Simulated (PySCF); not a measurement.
Gas-phase reaction: H2BNH2 = B + NH2 + H2

Energies from PySCF (xtb for GFN2), thermal terms from the rigid-rotor harmonic-oscillator model, ideal gas at 1 bar. † marks an energy on the PBE0/def2-TZVP geometry and frequencies; other levels use their own. Open shells (unrestricted): B (multiplicity 2, electronic degeneracy 6), NH2 (multiplicity 2); the rest are closed-shell singlets. GFN2 has no spin-polarisation term. Spin-orbit splitting is ignored; it lowers the true energy and changes the entropy of B. H2BNH2: computed as isolated molecules; such fragments, hydroxides, amides, oligomers or adducts are transient or little studied in the gas. The harmonic model lacks anharmonicity and excited electronic states, which grow with temperature; levels with a mode under 35 cm⁻¹ are left out.

```csv
level,"ΔE electronic, kJ","ΔH°(298 K), kJ","ΔS°(298 K), J/K","ΔG°(1800 K), kJ"
BLYP/def2-TZVP†,864,828,250,353
GFN2-xTB,1234,1197,250,724
M06-2X/def2-TZVP†,900,864,250,389
r2SCAN/def2-TZVP†,885,849,250,374
ωB97M-V/def2-TZVP†,895,859,250,384
```
ΔH° is lowest at BLYP/def2-TZVP† and highest at GFN2-xTB. No reference value is set beside these.
